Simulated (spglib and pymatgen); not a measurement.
# NaDyS$_{2}$: one structure

A powder of NaDyS2 is trigonal.

Simulated powder pattern, Cu Kα, λ = 1.54184 Å (kinematic, ideal powder, no thermal factors, no anomalous dispersion; the 18 strongest lines at most, above 1 %, up to 2θ = 90°):

| 2θ (°) | I/Imax (%) |
|---|---|
| 13.43 | 83 |
| 26.33 | 45 |
| 27.05 | 11 |
| 27.48 | 31 |
| 31.71 | 100 |
| 34.58 | 19 |
| 41.37 | 19 |
| 45.18 | 36 |
| 45.74 | 35 |
| 47.89 | 22 |
| 53.55 | 6.7 |
| 53.95 | 11 |
| 56.73 | 18 |
| 57.88 | 8.0 |
| 66.25 | 11 |
| 74.91 | 15 |
| 75.73 | 15 |
| 84.22 | 11 |

Question: What lattice and cell parameters give these lines?

Answer: Centring R, a = b = 3.967 Å, c = 19.779 Å, α = β = 90.00°, γ = 120.00°. Lines: 13.43° (0003), 26.33° (1 0 -1 1), 27.05° (0006), 27.48° (0 1 -1 2), 31.71° (1 0 -1 4), 34.58° (0 1 -1 5), 41.37° (1 0 -1 7), 45.18° (0 1 -1 8), 45.74° (1 1 -2 0), 47.89° (1 1 -2 3), 53.55° (0 2 -2 1), 53.95° (1 1 -2 6), 56.73° (0 2 -2 4), 57.88° (0 1 -1 11), 66.25° (2 0 -2 8), 74.91° (1 1 -2 12), 75.73° (2 1 -3 4), 84.22° (1 2 -3 8). The structure behind the pattern has space group R-3m, hexagonal axes (No. 166); the lines alone need not fix it.

Coordinates from mp-999490 of the Materials Project (computed, not measured). Worked out with spglib and pymatgen to 0.01 Å.
